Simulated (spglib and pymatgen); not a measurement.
Here is the system:

```cif
data_BaO18V13
_chemical_formula_sum 'Ba1 V13 O18'
_space_group_name_H-M_alt 'P 1'
_space_group_IT_number 1
_cell_length_a 8.01714
_cell_length_b 8.01714
_cell_length_c 8.01714
_cell_angle_alpha 110.735
_cell_angle_beta 110.735
_cell_angle_gamma 110.735
loop_
_space_group_symop_operation_xyz
  'x, y, z'
loop_
_atom_site_label
_atom_site_type_symbol
_atom_site_fract_x
_atom_site_fract_y
_atom_site_fract_z
_atom_site_occupancy
Ba1 Ba 0.00000 0.00000 0.00000 1
V1 V 0.34258 0.39914 0.76717 1
V2 V 0.65742 0.60086 0.23283 1
V3 V 0.76717 0.34258 0.39914 1
V4 V 0.23283 0.65742 0.60086 1
V5 V 0.39914 0.76717 0.34258 1
V6 V 0.60086 0.23283 0.65742 1
V7 V 0.12057 0.92740 0.43667 1
V8 V 0.87943 0.07260 0.56333 1
V9 V 0.43667 0.12057 0.92740 1
V10 V 0.56333 0.87943 0.07260 1
V11 V 0.92740 0.43667 0.12057 1
V12 V 0.07260 0.56333 0.87943 1
V13 V 0.50000 0.50000 0.50000 1
O1 O 0.05199 0.38299 0.59706 1
O2 O 0.94801 0.61701 0.40294 1
O3 O 0.59706 0.05199 0.38299 1
O4 O 0.40294 0.94801 0.61701 1
O5 O 0.38299 0.59706 0.05199 1
O6 O 0.61701 0.40294 0.94801 1
O7 O 0.17404 0.12192 0.73810 1
O8 O 0.82596 0.87808 0.26190 1
O9 O 0.73810 0.17404 0.12192 1
O10 O 0.26190 0.82596 0.87808 1
O11 O 0.12192 0.73810 0.17404 1
O12 O 0.87808 0.26190 0.82596 1
O13 O 0.77253 0.49534 0.66757 1
O14 O 0.22747 0.50466 0.33243 1
O15 O 0.66757 0.77253 0.49534 1
O16 O 0.33243 0.22747 0.50466 1
O17 O 0.49534 0.66757 0.77253 1
O18 O 0.50466 0.33243 0.22747 1
```

Question: Determine the space group and list the independent atoms.

Answer: Trigonal, point group -3, Pearson symbol hR32; the primitive cell holds 32 atoms. Sites, in one of the equivalent choices of origin:

Space group R-3, hexagonal axes (No. 148); a = b = 13.193 Å, c = 7.503 Å, α = β = 90.00°, γ = 120.00°

```json
[
 {"atom": "Ba", "site": "3a", "symmetry": "-3.", "x": "0.0000", "y": "0.0000", "z": "0.0000"},
 {"atom": "V", "site": "18f", "symmetry": "1", "x": "0.1729", "y": "0.4025", "z": "0.1696"},
 {"atom": "V", "site": "18f", "symmetry": "1", "x": "0.3915", "y": "0.0992", "z": "0.1718"},
 {"atom": "V", "site": "3b", "symmetry": "-3.", "x": "0.0000", "y": "0.0000", "z": "0.5000"},
 {"atom": "O", "site": "18f", "symmetry": "1", "x": "0.0413", "y": "0.4136", "z": "0.0107"},
 {"atom": "O", "site": "18f", "symmetry": "1", "x": "0.1627", "y": "0.2733", "z": "0.0114"},
 {"atom": "O", "site": "18f", "symmetry": "1", "x": "0.1498", "y": "0.1274", "z": "0.3549"}
]
```

The structure is the DFT-relaxed one (GGA, GGA+U or r2SCAN) of Materials Project entry mp-510249. Worked out with spglib and pymatgen to 0.01 Å.
